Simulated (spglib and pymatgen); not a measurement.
Total pair distribution g(r) of the ideal crystal, all pairs weighted alike, broadened by a Gaussian of σ = 0.08 Å:

(r (Å), g(r)): (1.4, 0.00); (1.5, 0.03); (1.6, 0.60); (1.7, 3.09); (1.8, 4.27); (1.9, 1.42); (2.0, 0.11); (2.1, 0.00); (2.2, 0.00); (2.3, 0.01); (2.4, 0.25); (2.5, 0.87); (2.6, 0.74); (2.7, 0.94); (2.8, 1.55); (2.9, 1.15); (3.0, 2.84); (3.1, 3.24); (3.2, 0.95); (3.3, 0.10); (3.4, 0.37); (3.5, 1.09); (3.6, 0.77); (3.7, 0.16); (3.8, 0.30); (3.9, 1.31); (4.0, 1.31); (4.1, 0.78); (4.2, 0.77); (4.3, 0.73); (4.4, 0.46); (4.5, 0.30); (4.6, 1.67); (4.7, 2.63); (4.8, 0.90); (4.9, 0.23); (5.0, 0.36); (5.1, 0.83); (5.2, 1.85); (5.3, 2.81); (5.4, 1.44); (5.5, 0.60); (5.6, 0.95); (5.7, 0.48); (5.8, 0.44); (5.9, 0.70); (6.0, 0.51)

Question: Pick the candidate that matches the pair distribution.
A. BP, F-43m (No. 216), a = b = c = 4.5321 Å, α = β = γ = 90.00°
B. GdB6, Pm-3m (No. 221), a = b = c = 4.1014 Å, α = β = γ = 90.00°
C. Gd2O3, C2/m (No. 12), a = 14.1369 Å, b = 3.5627 Å, c = 8.7616 Å, α = γ = 90.00°, β = 100.06°
D. GdB12, Fm-3m (No. 225), a = b = c = 7.5109 Å, α = β = γ = 90.00°

Answer: D, GdB12, Fm-3m (No. 225), a = b = c = 7.5109 Å, α = β = γ = 90.00°

Other candidates: GdB6, DFT-relaxed, Materials Project mp-22266; Gd2O3, DFT-relaxed, Materials Project mp-643084; BP, DFT-relaxed, Materials Project mp-1479.

Coordinates from mp-1006223 of the Materials Project (computed, not measured). Worked out with spglib and pymatgen to 0.01 Å.
